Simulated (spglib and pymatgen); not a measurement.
```cif
data_Cs2Mo6S6
_chemical_formula_sum 'Cs2 Mo6 S6'
_space_group_name_H-M_alt 'P63/m'
_space_group_IT_number 176
_space_group_name_Hall '-P 6c'
_cell_length_a 9.42293
_cell_length_b 9.42293
_cell_length_c 4.43097
_cell_angle_alpha 90.000
_cell_angle_beta 90.000
_cell_angle_gamma 120.000
loop_
_atom_site_label
_atom_site_type_symbol
_atom_site_symmetry_multiplicity
_atom_site_Wyckoff_symbol
_atom_site_fract_x
_atom_site_fract_y
_atom_site_fract_z
_atom_site_occupancy
Cs1 Cs 2 d 0.66667 0.33333 0.25000 1
Mo1 Mo 6 h 0.17204 0.14922 0.25000 1
S1 S 6 h 0.04519 0.32580 0.25000 1
```

**Question.** Which lines does a powder of this crystal give with Cu Kα1 radiation (λ = 1.54056 Å)?

**Answer.** Simulated powder pattern, Cu Kα1, λ = 1.54056 Å (kinematic, ideal powder, no thermal factors, no anomalous dispersion; the 30 strongest lines at most, above 1 %, up to 2θ = 90°):

```csv
2θ (°),d (Å),I/Imax (%),hkl
10.83,8.160,100,(1 0 -1 0)
18.82,4.711,25,(1 1 -2 0)
21.76,4.080,5.6,(2 0 -2 0)
22.82,3.894,18,(1 0 -1 1)
28.92,3.084,23,(2 1 -3 0)+(1 2 -3 0)
29.74,3.002,9.3,(2 0 -2 1)
32.90,2.720,3.3,(3 0 -3 0)
35.43,2.531,39,(2 1 -3 1)+(1 2 -3 1)
39.79,2.263,10,(3 1 -4 0)+(1 3 -4 0)
40.69,2.215,16,(0002)
42.23,2.138,6.7,(1 0 -1 2)
43.47,2.080,25,(2 2 -4 1)
44.94,2.016,18,(1 3 -4 1)+(3 1 -4 1)
45.19,2.005,5.5,(1 1 -2 2)
48.59,1.872,7.0,(3 2 -5 0)+(2 3 -5 0)
49.12,1.853,6.5,(4 0 -4 1)
50.69,1.799,9.3,(2 1 -3 2)+(1 2 -3 2)
51.26,1.781,3.3,(1 4 -5 0)+(4 1 -5 0)
53.06,1.725,21,(3 2 -5 1)+(2 3 -5 1)
58.23,1.583,6.5,(3 1 -4 2)+(1 3 -4 2)
65.19,1.430,5.6,(3 2 -5 2)+(2 3 -5 2)
68.99,1.360,5.1,(6 0 -6 0)
70.65,1.332,5.1,(2 1 -3 3)+(1 2 -3 3)
72.24,1.307,3.8,(2 5 -7 0)+(5 2 -7 0)
75.98,1.251,4.6,(2 2 -4 3)
77.03,1.237,3.5,(1 3 -4 3)+(3 1 -4 3)
83.25,1.160,5.8,(3 2 -5 3)+(2 3 -5 3)
83.30,1.159,6.3,(6 0 -6 2)
86.19,1.127,8.5,(5 3 -8 1)+(7 0 -7 1)
86.37,1.126,4.9,(2 5 -7 2)+(5 2 -7 2)
```

Coordinates from mp-561682 of the Materials Project (computed, not measured). Analysis: spglib and pymatgen, 0.01 Å.
